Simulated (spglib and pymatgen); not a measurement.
La(GeIr)₂ in P4/nmm

Space group P4/nmm, origin choice 1 (No. 129); a = b = 4.2976 Å, c = 10.1357 Å, α = β = γ = 90.00°

| atom | site | symmetry | x | y | z |
|---|---|---|---|---|---|
| La | 2c | 4mm | 0.0000 | 0.5000 | 0.2565 |
| Ge | 2b | -4m2 | 0.5000 | 0.5000 | 0.5000 |
| Ge | 2c | 4mm | 0.5000 | 0.0000 | 0.1297 |
| Ir | 2a | -4m2 | 0.0000 | 0.0000 | 0.0000 |
| Ir | 2c | 4mm | 0.5000 | 0.0000 | 0.3731 |

All La atoms are moved by 0.15 Å along [110], the rest is kept.

Q: Give the symmetry of the changed crystal and its independent sites.

A: Orthorhombic, point group mm2 (order 4, from 16), Pearson symbol oS20. Sites in one of the equivalent settings:

Space group Aem2 (No. 39); a = 10.136 Å, b = c = 6.078 Å, α = β = γ = 90.00°

| atom | site | symmetry | x | y | z |
|---|---|---|---|---|---|
| La | 4c | .m. | 0.7435 | 0.2500 | 0.2747 |
| Ge | 4b | ..2 | 0.5000 | 0.5000 | 0.5000 |
| Ge | 4c | .m. | 0.1297 | 0.2500 | 0.2500 |
| Ir | 4a | ..2 | 0.0000 | 0.0000 | 0.0000 |
| Ir | 4c | .m. | 0.3731 | 0.2500 | 0.2500 |

Structure: Materials Project mp-1095046, relaxed with DFT. Worked out with spglib and pymatgen to 0.01 Å.
